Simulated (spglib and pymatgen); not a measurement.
Space group Pnma (No. 62); a = 13.2198 Å, b = 4.4565 Å, c = 4.4152 Å, α = β = γ = 90.00°

```
atom  site  symmetry       x       y       z
----  ----  --------  ------  ------  ------
Pb      4c       .m.  0.1404  0.2500  0.0897
Se      4c       .m.  0.3577  0.2500  0.0483
```

**Question.** List the strongest reflections for Cu Kα1 radiation (λ = 1.54056 Å).

**Answer.** Simulated powder pattern, Cu Kα1, λ = 1.54056 Å (kinematic, ideal powder, no thermal factors, no anomalous dispersion; the 30 strongest lines at most, above 1 %, up to 2θ = 90°):

```
2θ (°)  I/Imax (%)    hkl
------  ----------  -----
13.38           13  (200)
21.20           11  (101)
24.06           32  (210)
24.22           15  (201)
26.96           56  (400)
28.43           25  (011)
28.60          9.8  (301)
29.24          100  (111)
35.09           22  (311)
39.58           18  (411)
40.45           23  (020)
40.84          6.5  (002)
40.93          7.1  (600)
41.43           17  (102)
44.80           49  (511)
46.37          6.3  (112)
47.70          5.2  (221)
49.28           22  (420)
49.62          6.2  (402)
50.53          9.2  (312)
54.07           12  (502)
58.90          4.9  (620)
59.29           12  (122)
65.87          5.4  (422)
66.76          9.8  (131)
66.90          9.3  (013)
69.65           11  (522)
70.77           14  (911)
73.52           12  (413)
76.61           10  (531)
```

Structure: Materials Project mp-1079172, relaxed with DFT. Analysis: spglib and pymatgen, 0.01 Å.
